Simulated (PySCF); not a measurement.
Gas-phase reaction: SnF4 + SnH4 ⇌ 2 SnH2 + 4 F

Computed with PySCF and rigid-rotor harmonic-oscillator thermochemistry at 1 bar. † marks an energy on the PBE0/def2-TZVP geometry and frequencies. CCSD(T) freezes the core. Open shells (unrestricted): F (multiplicity 2); the rest are closed-shell singlets. Spin-orbit splitting is ignored; it lowers the true energy and changes the entropy of F. Sn: scalar-relativistic def2 core potential, no spin-orbit coupling. SnH2: computed as isolated molecules; such fragments, hydroxides, amides, oligomers or adducts are transient or little studied in the gas. CCSD(T) isn't extrapolated to the basis-set limit.

BLYP/def2-TZVP† gives ΔH°(298 K) = 1666 kJ.

Q: What do HF/def2-TZVP†, CCSD(T)/def2-TZVPP†, r2SCAN/def2-TZVP† give?

A: HF/def2-TZVP†: 1155 kJ; CCSD(T)/def2-TZVPP†: 1661 kJ; r2SCAN/def2-TZVP†: 1717 kJ. For scale, ΔH°(298 K) is 1666 kJ at this level, 1694 kJ at ωB97M-V/def2-TZVP†, and runs from 1155 to 2041 kJ over the 18 levels computed.
